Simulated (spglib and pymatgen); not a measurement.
```
CELL_PARAMETERS angstrom
      3.62310   -12.28866     0.00000
      3.62310    12.28866     0.00000
     -2.48378     0.00000     3.44098
ATOMIC_POSITIONS crystal
  Cs 0.38430 0.63346 0.24978
  Cs 0.63346 0.38430 0.24978
  Cs 0.00226 0.00226 0.73335
  Li 0.26676 0.83158 0.29735
  Li 0.83158 0.26676 0.29735
  Cl 0.20785 0.68709 0.69517
  Cl 0.68709 0.20785 0.69517
  Cl 0.12800 0.88382 0.25206
  Cl 0.88382 0.12800 0.25206
  Cl 0.50446 0.50446 0.74842
```

Give it as an XYZ file.


```xyz
10
Lattice="3.6231 -12.2887 0.0000 3.6231 12.2887 0.0000 -2.4838 0.0000 3.4410" Properties=species:S:1:pos:R:3 pbc="T T T"
Cs     3.0670     3.0618     0.8595
Cs     3.0670    -3.0618     0.8595
Cs    -1.8051     0.0000     2.5234
Li     3.2408     6.9409     1.0232
Li     3.2408    -6.9409     1.0232
Cl     1.5158     5.8892     2.3921
Cl     1.5158    -5.8892     2.3921
Cl     3.0399     9.2880     0.8673
Cl     3.0399    -9.2880     0.8673
Cl     1.7965     0.0000     2.5753
```

Structure: Materials Project mp-570756, relaxed with DFT. Worked out with spglib and pymatgen to 0.01 Å.
